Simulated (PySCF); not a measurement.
Gas-phase reaction: 2 Al(CH3)2NH2 + 2 C4H10 (isobutane) ⇌ 2 Al(CH3)3 + N2 + 6 CH3

Computed with PySCF and rigid-rotor harmonic-oscillator thermochemistry at 1 bar. † marks an energy on the PBE0/def2-TZVP geometry and frequencies. Open shells (unrestricted): CH3 (multiplicity 2); the rest are closed-shell singlets. B3LYP is the form with VWN-RPA correlation. Methyl groups turn as free rotors in Al(CH3)2NH2, Al(CH3)3. Al(CH3)2NH2: computed as isolated molecules; such fragments, hydroxides, amides, oligomers or adducts are transient or little studied in the gas. The harmonic model lacks anharmonicity and excited electronic states, which grow with temperature; levels with a mode under 35 cm⁻¹ are left out. Internal rotation in C4H10 (isobutane) is treated as a harmonic vibration of one conformer, which makes the entropy rough.

```csv
level,"ΔE electronic, kJ","ΔH°(298 K), kJ","ΔS°(298 K), J/K","ΔG°(1000 K), kJ"
B3LYP/def2-TZVP†,1305,1184,781,389
BLYP/def2-TZVP†,1258,1136,781,341
r2SCAN/def2-TZVP†,1322,1201,781,406
ωB97M-V/def2-TZVP†,1425,1304,781,509
ωB97X-V/def2-TZVP†,1436,1315,781,519
```
ΔH° is lowest at BLYP/def2-TZVP† and highest at ωB97X-V/def2-TZVP†. No reference value is set beside these.
